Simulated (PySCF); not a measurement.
Gas-phase reaction: 2 H₃SiGeH₃ → 2 GeH₃ + Si₂H₆

Method: PySCF energies plus ideal-gas RRHO corrections (1 bar). † marks an energy on the PBE0/def2-TZVP geometry and frequencies. MP2 and CCSD(T) freeze the core. Open shells (unrestricted): GeH₃ (multiplicity 2); the rest are closed-shell singlets. Ge: all electrons, no relativistic terms. GeH₃: computed as isolated molecules; such fragments, hydroxides, amides, oligomers or adducts are transient or little studied in the gas. MP2 isn't extrapolated to the basis-set limit; its ΔH°(298 K) is 277.6 kJ in def2-SVP and 299.3 kJ in def2-TZVPP. CCSD(T) isn't extrapolated to the basis-set limit; its ΔH°(298 K) is 273.3 kJ in def2-SVP and 294.4 kJ in def2-TZVPP. The harmonic model lacks anharmonicity and excited electronic states, which grow with temperature; levels with a mode under 35 cm⁻¹ are left out. Internal rotation in H₃SiGeH₃, Si₂H₆ is treated as a harmonic vibration of one conformer, which makes the entropy rough.

ΔH° and ΔS° at 298 K: CCSD(T)/def2-SVP† 273 kJ, 148 J/K; CCSD(T)/def2-TZVPP† 294 kJ, 148 J/K; HF/def2-TZVP† 202 kJ, 148 J/K; MP2/def2-SVP† 278 kJ, 148 J/K.

Task: With the heat capacities included, give log10 K (1 bar) at 500, 600, 800, 2000, 2500 K from CCSD(T)/def2-SVP†, CCSD(T)/def2-TZVPP†, HF/def2-TZVP†, MP2/def2-SVP†.

Result: 
| T (K) | CCSD(T)/def2-SVP† | CCSD(T)/def2-TZVPP† | HF/def2-TZVP† | MP2/def2-SVP† |
|---|---|---|---|---|
| 500 | -20.9 | -23.1 | -13.4 | -21.3 |
| 600 | -16.1 | -18.0 | -9.9 | -16.5 |
| 800 | -10.3 | -11.6 | -5.6 | -10.5 |
| 2000 | 0.0 | -0.5 | 1.9 | -0.1 |
| 2500 | 1.3 | 0.9 | 2.8 | 1.2 |
